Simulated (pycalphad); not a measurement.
An equivalent pycalphad script:

```python
from pycalphad import Database, equilibrium, calculate, variables as v
import numpy as np
db = Database('COST507.tdb')
comps = ['ZN', 'CR', 'VA']
phases = ['BCC_A2', 'CRZN13', 'CRZN17', 'HCP_ZN', 'LIQUID']
eq = equilibrium(db, comps, phases, {v.X('CR'): 0.686, v.T: np.arange(1450, 349, -40), v.P: 101325, v.N: 1}, output=['HM', 'SM'])
```

Computed with pycalphad from the COST 507 light-alloy database (1999), at 1 atm. No gas phase is included, though pure Zn would boil below 1177 °C. These are 1990s assessments: newer ones move some temperatures and phases. Amounts are mole fractions of atoms. Diffusion is slow at the low end, where real alloys seldom reach equilibrium.

Results at three of the temperatures:

```
T = 1450.00 K, P = 101325 Pa, N = 1 mol of atoms
G = -76642 J/mol, H = 40139 J/mol, S = 80.54 J/(mol K)  (SER reference)
chemical potentials (J/mol): Zn -102185, Cr -64950
phase             fraction      x(Zn)      x(Cr)
BCC_A2              0.6185   3.13e-05     1.0000
LIQUID              0.3815     0.8231     0.1769
```

```
T = 1290.00 K, P = 101325 Pa, N = 1 mol of atoms
G = -64181 J/mol, H = 32948 J/mol, S = 75.29 J/(mol K)  (SER reference)
chemical potentials (J/mol): Zn -85911, Cr -54235
phase             fraction      x(Zn)      x(Cr)
BCC_A2              0.6552   3.49e-05     1.0000
LIQUID              0.3448     0.9107     0.0893
```

```
T = 1210.00 K, P = 101325 Pa, N = 1 mol of atoms
G = -58259 J/mol, H = 29790 J/mol, S = 72.77 J/(mol K)  (SER reference)
chemical potentials (J/mol): Zn -78163, Cr -49149
phase             fraction      x(Zn)      x(Cr)
BCC_A2              0.6651   3.67e-05     1.0000
LIQUID              0.3349     0.9375     0.0625
```

Changes of the phase set, refined by bisection:

```json
[
 {"T (°C)": "489 ± 2", "phases above": "bcc + liquid", "phases below": "bcc + CRZN13"}
]
```

Database names, with the compositions (at.%) that they take in these runs: CRZN13: Zn 93 Cr 7. BCC_A2 is bcc.
